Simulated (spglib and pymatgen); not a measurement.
YbSiPt₂: one structure

```yaml
crystal:
  lattice:
    - [7.31338, 0.00000, 0.00000]
    - [0.00000, 6.92626, 0.00000]
    - [0.00000, 0.00000, 5.54029]
  atoms:
    - { symbol: Yb, position: [0.52042, 0.75000, 0.12939] }
    - { symbol: Yb, position: [0.47958, 0.25000, 0.87061] }
    - { symbol: Yb, position: [0.97958, 0.25000, 0.62939] }
    - { symbol: Yb, position: [0.02042, 0.75000, 0.37061] }
    - { symbol: Si, position: [0.12364, 0.25000, 0.12769] }
    - { symbol: Si, position: [0.87636, 0.75000, 0.87231] }
    - { symbol: Si, position: [0.37636, 0.75000, 0.62769] }
    - { symbol: Si, position: [0.62364, 0.25000, 0.37231] }
    - { symbol: Pt, position: [0.82662, 0.05181, 0.10220] }
    - { symbol: Pt, position: [0.17338, 0.94819, 0.89780] }
    - { symbol: Pt, position: [0.67338, 0.94819, 0.60220] }
    - { symbol: Pt, position: [0.32662, 0.05181, 0.39780] }
    - { symbol: Pt, position: [0.32662, 0.44819, 0.39780] }
    - { symbol: Pt, position: [0.67338, 0.55181, 0.60220] }
    - { symbol: Pt, position: [0.17338, 0.55181, 0.89780] }
    - { symbol: Pt, position: [0.82662, 0.44819, 0.10220] }
```

### Question
Give it as an XYZ file.

### Answer

```xyz
16
Lattice="7.3134 0.0000 0.0000 0.0000 6.9263 0.0000 0.0000 0.0000 5.5403" Properties=species:S:1:pos:R:3 pbc="T T T"
Yb     3.8060     5.1947     0.7169
Yb     3.5074     1.7316     4.8234
Yb     7.1640     1.7316     3.4870
Yb     0.1493     5.1947     2.0533
Si     0.9042     1.7316     0.7074
Si     6.4092     5.1947     4.8329
Si     2.7525     5.1947     3.4776
Si     4.5609     1.7316     2.0627
Pt     6.0454     0.3588     0.5662
Pt     1.2680     6.5674     4.9741
Pt     4.9247     6.5674     3.3364
Pt     2.3887     0.3588     2.2039
Pt     2.3887     3.1043     2.2039
Pt     4.9247     3.8220     3.3364
Pt     1.2680     3.8220     4.9741
Pt     6.0454     3.1043     0.5662
```

Coordinates from mp-864645 of the Materials Project (computed, not measured). By spglib and pymatgen, symprec 0.01 Å.
